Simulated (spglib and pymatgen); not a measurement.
Space group Pnma (No. 62); a = 14.084 Å, b = 12.806 Å, c = 8.090 Å, α = 90.00°, β = 90.00°, γ = 90.00°

| atom | site | symmetry | x | y | z |
|---|---|---|---|---|---|
| Si | 4c | .m. | 0.1048 | 0.7500 | 0.2246 |
| Si | 4c | .m. | 0.3519 | 0.2500 | 0.4443 |
| I | 8d | 1 | 0.0118 | 0.5922 | 0.2760 |
| I | 4c | .m. | 0.4984 | 0.2500 | 0.2817 |
| I | 4c | .m. | 0.2487 | 0.7500 | 0.3923 |
| I | 8d | 1 | 0.2584 | 0.0933 | 0.3869 |

### Question
Expand the sites to the full conventional cell.

### Answer
32 atoms, in fractional coordinates:

```csv
atom,x,y,z
Si,0.1048,0.7500,0.2246
Si,0.3952,0.2500,0.7246
Si,0.6048,0.7500,0.2754
Si,0.8952,0.2500,0.7754
Si,0.1481,0.7500,0.9443
Si,0.3519,0.2500,0.4443
Si,0.6481,0.7500,0.5557
Si,0.8519,0.2500,0.0557
I,0.0118,0.5922,0.2760
I,0.0118,0.9078,0.2760
I,0.4882,0.0922,0.7760
I,0.4882,0.4078,0.7760
I,0.5118,0.5922,0.2240
I,0.5118,0.9078,0.2240
I,0.9882,0.0922,0.7240
I,0.9882,0.4078,0.7240
I,0.0016,0.7500,0.7817
I,0.4984,0.2500,0.2817
I,0.5016,0.7500,0.7183
I,0.9984,0.2500,0.2183
I,0.2487,0.7500,0.3923
I,0.2513,0.2500,0.8923
I,0.7487,0.7500,0.1077
I,0.7513,0.2500,0.6077
I,0.2416,0.5933,0.8869
I,0.2416,0.9067,0.8869
I,0.2584,0.0933,0.3869
I,0.2584,0.4067,0.3869
I,0.7416,0.5933,0.6131
I,0.7416,0.9067,0.6131
I,0.7584,0.0933,0.1131
I,0.7584,0.4067,0.1131
```

Coordinates from mp-29109 of the Materials Project (computed, not measured). (spglib and pymatgen; tolerance 0.01 Å.)
